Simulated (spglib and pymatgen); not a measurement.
# In$_{5}$AgS$_{8}$: one structure

An unreduced description of a crystal follows.

```cif
data_AgIn5S8
_chemical_formula_sum 'Ag1 In5 S8'
_space_group_name_H-M_alt 'P 1'
_space_group_IT_number 1
_cell_length_a 13.33018
_cell_length_b 10.88404
_cell_length_c 7.69618
_cell_angle_alpha 45.000
_cell_angle_beta 30.000
_cell_angle_gamma 65.905
loop_
_space_group_symop_operation_xyz
  'x, y, z'
loop_
_atom_site_label
_atom_site_type_symbol
_atom_site_fract_x
_atom_site_fract_y
_atom_site_fract_z
_atom_site_occupancy
Ag1 Ag 0.09410 0.21796 0.04180 1
In1 In 0.35602 0.84892 0.77988 1
In2 In 0.59410 0.46796 0.54180 1
In3 In 0.83218 0.32508 0.82756 1
In4 In 0.35602 0.84892 0.25604 1
In5 In 0.83218 0.84892 0.30372 1
S1 S 0.35872 0.61489 0.24794 1
S2 S 0.82948 0.08565 0.30642 1
S3 S 0.32632 0.06629 0.34514 1
S4 S 0.32632 0.60185 0.80958 1
S5 S 0.86188 0.60185 0.73846 1
S6 S 0.35872 0.08565 0.77718 1
S7 S 0.82948 0.08565 0.83566 1
S8 S 0.86188 0.60185 0.27402 1
```

Problem. Reduce this cell to its standard setting and name the space group.

Solution. Cubic, point group -43m, Pearson symbol cF56; the primitive cell holds 14 atoms. Sites, in one of the equivalent choices of origin:

Space group F-43m (No. 216); a = 10.8840 Å, b = 10.8840 Å, c = 10.8840 Å, α = 90.00°, β = 90.00°, γ = 90.00°

| atom | site | symmetry | x | y | z |
|---|---|---|---|---|---|
| In | 4a | -43m | 0.0000 | 0.0000 | 0.0000 |
| In | 16e | .3m | 0.6190 | 0.6190 | 0.6190 |
| Ag | 4c | -43m | 0.2500 | 0.2500 | 0.2500 |
| S | 16e | .3m | 0.3823 | 0.3823 | 0.3823 |
| S | 16e | .3m | 0.8661 | 0.8661 | 0.8661 |

Structure: Materials Project mp-36751, relaxed with DFT. Worked out with spglib and pymatgen to 0.01 Å.
